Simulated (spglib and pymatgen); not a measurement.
Space group I4/mmm (No. 139); a = b = 3.941 Å, c = 10.277 Å, α = β = γ = 90.00°

```json
[
 {"atom": "Ca", "site": "2a", "symmetry": "4/mmm", "x": "0.0000", "y": "0.0000", "z": "0.0000"},
 {"atom": "Co", "site": "4d", "symmetry": "-4m2", "x": "0.0000", "y": "0.5000", "z": "0.2500"},
 {"atom": "Ge", "site": "4e", "symmetry": "4mm", "x": "0.0000", "y": "0.0000", "z": "0.3671"}
]
```

Question: Do the factor-group analysis of the Γ-point phonons.

Answer: Point group 4/mmm, 5 atoms in the primitive cell, 15 modes. Γ = A1g + B1g + 2Eg + 3A2u + 3Eu. Acoustic: A2u + Eu. IR active: 2A2u + 2Eu. Raman active: A1g + B1g + 2Eg. Silent: none. (Labels as in phonopy's character tables, standard setting.)

Coordinates from mp-4259 of the Materials Project (computed, not measured). Worked out with spglib and pymatgen to 0.01 Å.
